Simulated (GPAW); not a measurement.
Worked example: self-consistent single point of CsAu (Pm-3m, 2 atoms in the cell) in GPAW.

Level of theory: PBEsol, GPAW PAW datasets PBEsol (made by gpaw-setup) (plane waves; GPAW 25.7.0).

```yaml
crystal:
  lattice:
    - [4.18306, 0.00000, 0.00000]
    - [0.00000, 4.18306, 0.00000]
    - [0.00000, 0.00000, 4.18306]
  atoms:
    - { symbol: Cs, position: [0.00000, 0.00000, 0.00000] }
    - { symbol: Au, position: [0.50000, 0.50000, 0.50000] }
```

Reference input (self-consistent single point, DFT PBEsol, plane waves, GPAW PAW datasets PBEsol (made by gpaw-setup)): mode = pw; ecut = 600 eV; xc = PBEsol; kpts = 6 6 6; mesh shift (steps) = 0 0 0; occupations.name = fermi-dirac; occupations.width = 0.05 eV; nbands = -6; convergence.forces = 0.001 eV/Å; convergence.bands = -4; symmetry.symmorphic = false; symmetry.tolerance = 0.0005. This run's input differs from it in these lines:

```diff
@@ -14,3 +14,3 @@
             xc='PBEsol',
-            kpts={'size': (6, 6, 6), 'gamma': True},
+            kpts=(5, 5, 5),
             occupations=FermiDirac(0.05),
```

Output (repeated stretches shortened):

```
     iter     time        total  log10-change:
                         energy   eigst   dens  force
iter:   1 --:--:--    -5.501594   +0.12
iter:   2 --:--:--    -5.455384   -0.58  -1.27
iter:   3 --:--:--    -5.177707   -1.23  -1.30
iter:   4 --:--:--    -5.158257   -3.16  -1.88
iter:   5 --:--:--    -5.149403   -3.53  -1.95
iter:   6 --:--:--    -5.139768   -1.99  -1.98
iter:   7 --:--:--    -5.138830   -3.46  -2.22
iter:   8 --:--:--    -5.132875c  -3.35  -2.23
iter:   9 --:--:--    -5.132242c  -4.18  -2.55
iter:  10 --:--:--    -5.132274c  -3.64  -2.85
iter:  11 --:--:--    -5.131969c  -4.58  -3.01
iter:  12 --:--:--    -5.131969c  -5.38  -3.91
iter:  13 --:--:--    -5.131967c  -6.34  -4.23c
iter:  14 --:--:--    -5.131967c  -7.94c -4.22c
iter:  15 --:--:--    -5.131968c  -6.48  -4.23c
iter:  16 --:--:--    -5.131967c  -7.39  -4.52c
iter:  17 --:--:--    -5.131967c  -9.14c -4.66c -22.66c
Converged after 17 iterations.

Dipole moment: (-0.000000, -0.000000, -0.000000) |e|*Ang

Energy contributions relative to reference atoms: (reference = -728170.725175)

Kinetic:         -8.404994
Potential:       +7.332736
External:        +0.000000
XC:              -4.134557
Entropy (-ST):   -0.000000
Local:           +0.074848
SIC:             +0.000000
--------------------------
Free energy:     -5.131967
Extrapolated:    -5.131967

Showing only first 2 kpts
 Kpt  Band  Eigenvalues  Occupancy
  0     8      2.47714    2.00000
  0     9      2.47714    2.00000
  0    10      8.67945    0.00000
  0    11      8.67945    0.00000

  1     8      2.48861    2.00000
  1     9      2.49026    2.00000
  1    10      8.17824    0.00000
  1    11      8.66127    0.00000

Fermi level: 5.07586

Gap: 2.080 eV
Transition (v -> c):
   [... lines left out ...]
Direct/indirect transitions are different
Direct gap: 2.472 eV
Transition at: (s=0, k=9, n=9, [0.40, 0.40, 0.40])
Energy (eV): -5.131967

Forces in eV/Ang:
  0 Cs   -0.00000   -0.00000    0.00000
  1 Au    0.00000    0.00000    0.00000

Stress tensor:
     0.000694     0.000000     0.000000
     0.000000     0.000694     0.000000
     0.000000     0.000000     0.000694
Stress (GPa, Voigt): [0.1112 0.1112 0.1112 0.     0.     0.    ]
```

The run converged in 17 iterations. GPAW prints stress with tension positive. Against the reference run the free energy goes down by 3.2 meV/atom, the pressure hardly changes (-0.05 to -0.11 GPa) and the gap on the mesh goes from 0.745 to 2.080 eV.

The starting cell comes from a database of computed structures (which also holds hypothetical and non-ambient phases and stackings), without a prior relaxation at this level. Its lattice was rescaled by a random factor within 2.5 % of one. Spin-orbit coupling is off. Another mesh or the band path of this cell gives a smaller gap, so this value is not converged in the mesh.
